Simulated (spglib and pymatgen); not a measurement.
## YbAgO$_{2}$: one structure

Space group R-3m, hexagonal axes (No. 166); a = b = 3.5075 Å, c = 18.5987 Å, α = β = 90.00°, γ = 120.00°

```json
[
 {"atom": "Yb", "site": "3b", "symmetry": "-3m", "x": "0.0000", "y": "0.0000", "z": "0.5000"},
 {"atom": "Ag", "site": "3a", "symmetry": "-3m", "x": "0.0000", "y": "0.0000", "z": "0.0000"},
 {"atom": "O", "site": "6c", "symmetry": "3m", "x": "0.0000", "y": "0.0000", "z": "0.1072"}
]
```

Task: List the spots of the zero-order Laue zone for the beam along [011].

Result: one of each Friedel pair, out to 0.99 1/Å (kinematic intensities, thin crystal, no double diffraction; above 0.5 % of the strongest):

| hkl | g (1/Å) | d (Å) | I (%) |
|---|---|---|---|
| 0 1 -1 | 0.334 | 2.998 | 1.8 |
| 0 2 -2 | 0.667 | 1.499 | 100 |
| 3 -2 2 | 0.878 | 1.139 | 56 |
| 300 | 0.988 | 1.013 | 57 |

Coordinates from mp-13166 of the Materials Project (computed, not measured). By spglib and pymatgen, symprec 0.01 Å.
